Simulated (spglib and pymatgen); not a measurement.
**Yb₇Al₅Ge₈: one structure**

```
CELL_PARAMETERS angstrom
      8.03400    -2.12896     0.00000
      8.03400     2.12896     0.00000
     -1.27318     0.00000    12.79339
ATOMIC_POSITIONS crystal
  Yb 0.84010 0.84010 0.45760
  Yb 0.15990 0.15990 0.54240
  Yb 0.81130 0.81130 0.13370
  Yb 0.18870 0.18870 0.86630
  Yb 0.98250 0.98250 0.70160
  Yb 0.01750 0.01750 0.29840
  Yb 0.00000 0.00000 0.00000
  Al 0.77600 0.77600 0.69840
  Al 0.22400 0.22400 0.30160
  Al 0.39110 0.39110 0.82900
  Al 0.60890 0.60890 0.17100
  Al 0.50000 0.50000 0.50000
  Ge 0.17600 0.17600 0.10540
  Ge 0.82400 0.82400 0.89460
  Ge 0.65180 0.65180 0.38000
  Ge 0.34820 0.34820 0.62000
  Ge 0.55350 0.55350 0.85920
  Ge 0.44650 0.44650 0.14080
  Ge 0.61290 0.61290 0.68410
  Ge 0.38710 0.38710 0.31590
```

Determine the space group and list the independent atoms.

Monoclinic, point group 2/m, Pearson symbol mS40; the primitive cell holds 20 atoms. Sites, in one of the equivalent choices of origin:

Space group C2/m (No. 12); a = 16.0680 Å, b = 4.2579 Å, c = 12.8566 Å, α = γ = 90.00°, β = 95.68°

```tsv
atom	site	symmetry	x	y	z
Yb	4i	m	0.1599	0.0000	0.5424
Yb	4i	m	0.3113	0.5000	0.1337
Yb	4i	m	0.0175	0.0000	0.2984
Yb	2a	2/m	0.0000	0.0000	0.0000
Al	4i	m	0.2240	0.0000	0.3016
Al	4i	m	0.1089	0.5000	0.1710
Al	2d	2/m	0.0000	0.5000	0.5000
Ge	4i	m	0.1760	0.0000	0.1054
Ge	4i	m	0.3482	0.0000	0.6200
Ge	4i	m	0.4465	0.0000	0.1408
Ge	4i	m	0.3871	0.0000	0.3159
```

Structure: Materials Project mp-583724, relaxed with DFT. Worked out with spglib and pymatgen to 0.01 Å.
